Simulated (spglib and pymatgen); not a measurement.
An unreduced description of a crystal follows.

```xyz
5
Lattice="-4.1979 -2.5622 1.0070 -1.6307 -5.5423 4.1262 1.5729 0.1432 6.9215" Properties=species:S:1:pos:R:3 pbc="T T T"
N     -2.2444    -3.3680     6.4197
Nd    -0.9608    -4.8581     7.9793
Nd    -0.1455    -2.0869     5.9162
Nd    -1.7473    -4.9297     4.5185
Pb    -0.9319    -2.1585     2.4554
```

Question: Determine the space group and list the independent atoms.

Answer: Cubic, point group m-3m, Pearson symbol cP5, anti-perovskite structure; the primitive cell holds 5 atoms. Sites, in one of the equivalent choices of origin:

Space group Pm-3m (No. 221); a = b = c = 5.020 Å, α = β = γ = 90.00°

```json
[
 {"atom": "Nd", "site": "3c", "symmetry": "4/mm.m", "x": "0.0000", "y": "0.5000", "z": "0.5000"},
 {"atom": "Pb", "site": "1a", "symmetry": "m-3m", "x": "0.0000", "y": "0.0000", "z": "0.0000"},
 {"atom": "N", "site": "1b", "symmetry": "m-3m", "x": "0.5000", "y": "0.5000", "z": "0.5000"}
]
```

Structure: Materials Project mp-1094101, relaxed with DFT. Worked out with spglib and pymatgen to 0.01 Å.
